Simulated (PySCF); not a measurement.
Gas-phase reaction: HPO2 + H2O = HPO3 + 2 H

Energies from PySCF, thermal terms from the rigid-rotor harmonic-oscillator model, ideal gas at 1 bar. † marks an energy on the PBE0/def2-TZVP geometry and frequencies; other levels use their own. CCSD(T) freezes the core. 6-31G* has spherical d functions here. Open shells (unrestricted): H (multiplicity 2); the rest are closed-shell singlets. B3LYP is the form with VWN-RPA correlation. HPO2, HPO3: computed as isolated molecules; such fragments, hydroxides, amides, oligomers or adducts are transient or little studied in the gas. CCSD(T) isn't extrapolated to the basis-set limit.

```json
[
 {"level": "B3LYP/6-31G*", "ΔH°(298 K), kJ": "438"},
 {"level": "BLYP/def2-TZVP†", "ΔH°(298 K), kJ": "432"},
 {"level": "CCSD(T)/def2-TZVPP†", "ΔH°(298 K), kJ": "434"},
 {"level": "M06-2X/def2-TZVP†", "ΔH°(298 K), kJ": "(withheld)"},
 {"level": "PBE/def2-SVP", "ΔH°(298 K), kJ": "(withheld)"},
 {"level": "PBE0/def2-TZVP", "ΔH°(298 K), kJ": "(withheld)"},
 {"level": "LDA/def2-TZVP†", "ΔH°(298 K), kJ": "436"}
]
```

Q: What belongs in the gaps?

A: 
- M06-2X/def2-TZVP†, ΔH°(298 K), kJ: 424
- PBE/def2-SVP, ΔH°(298 K), kJ: 424
- PBE0/def2-TZVP, ΔH°(298 K), kJ: 405
